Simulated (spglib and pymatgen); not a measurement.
Data:

```xyz
8
Lattice="5.5236 0.0000 0.0000 -2.7618 4.7836 0.0000 0.0000 0.0000 4.4194" Properties=species:S:1:pos:R:3 pbc="T T T"
Nb     0.0000     3.1891     3.3146
Nb     2.7618     1.5945     1.1049
Rh     0.0000     1.5661     1.1049
Rh     2.7618     3.2175     3.3146
Rh     4.1673     0.7831     3.3146
Rh    -1.4055     4.0005     1.1049
Rh     1.4055     4.0005     1.1049
Rh     1.3563     0.7831     3.3146
```

Task: Reduce this cell to its standard setting and name the space group.

Result: Hexagonal, point group 6/mmm, Pearson symbol hP8; the primitive cell holds 8 atoms. Sites, in one of the equivalent choices of origin:

Space group P6₃/mmc (No. 194); a = b = 5.5236 Å, c = 4.4194 Å, α = β = 90.00°, γ = 120.00°

```
atom  site  symmetry       x       y       z
----  ----  --------  ------  ------  ------
Nb      2d      -6m2  0.6667  0.3333  0.2500
Rh      6h       mm2  0.1637  0.3274  0.2500
```

The structure is the DFT-relaxed one (GGA, GGA+U or r2SCAN) of Materials Project entry mp-1186230. (spglib and pymatgen; tolerance 0.01 Å.)
